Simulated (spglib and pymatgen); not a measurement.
Eu2LuTaO6: one structure

Space group Fm-3m (No. 225); a = b = c = 8.297 Å, α = β = γ = 90.00°

```csv
atom,site,symmetry,x,y,z
Eu,8c,-43m,0.2500,0.2500,0.2500
Lu,4b,m-3m,0.5000,0.5000,0.5000
Ta,4a,m-3m,0.0000,0.0000,0.0000
O,24e,4m.m,0.0000,0.0000,0.2405
```

### Question
With the formal charges Eu +2, Lu +3, Ta +5, O -2, give the electrostatic site potentials and the Ewald energy per formula unit.

### Answer
Ewald energy -354.92 eV per Eu2LuTaO6 (-34245 kJ/mol). Potentials: Eu (8c) -18.68 V, Lu (4b) -34.56 V, Ta (4a) -51.63 V, O (24e) 22.77 V (zero of potential: the cell average). This is the point-charge term alone, without repulsion, polarisation or covalency.

Structure: Materials Project mp-1205856, relaxed with DFT. (spglib and pymatgen; tolerance 0.01 Å.)
